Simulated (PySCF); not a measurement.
Gas-phase reaction: Ga₂O + 4 Cl → 2 GaCl₂ + O

Energies from PySCF, thermal terms from the rigid-rotor harmonic-oscillator model, ideal gas at 1 bar. † marks an energy on the PBE0/def2-TZVP geometry and frequencies; other levels use their own. 6-31G* has spherical d functions here. Open shells (unrestricted): Cl (multiplicity 2, electronic degeneracy 6), GaCl₂ (multiplicity 2), O (multiplicity 3, electronic degeneracy 9); the rest are closed-shell singlets. Spin-orbit splitting is ignored; it lowers the true energy and changes the entropy of Cl, O. Ga: all electrons, no relativistic terms. GaCl₂: computed as isolated molecules; such fragments, hydroxides, amides, oligomers or adducts are transient or little studied in the gas. The harmonic model lacks anharmonicity and excited electronic states, which grow with temperature; levels with a mode under 35 cm⁻¹ are left out. Soft modes under 120 cm⁻¹ make the harmonic entropy rough for Ga₂O, GaCl₂.

```tsv
level	ΔE electronic, kJ	ΔH°(298 K), kJ	ΔS°(298 K), J/K	ΔG°(2500 K), kJ
BLYP/def2-TZVP†	-384	-387	-193	123
HF/6-31G*	-444	-447	-199	77
HF/def2-TZVP†	-471	-474	-193	36
r2SCAN/def2-TZVP†	-517	-520	-193	-10
ωB97M-V/def2-TZVP†	-472	-475	-193	34
```
ΔH° is lowest at r2SCAN/def2-TZVP† and highest at BLYP/def2-TZVP†. No reference value is set beside these.
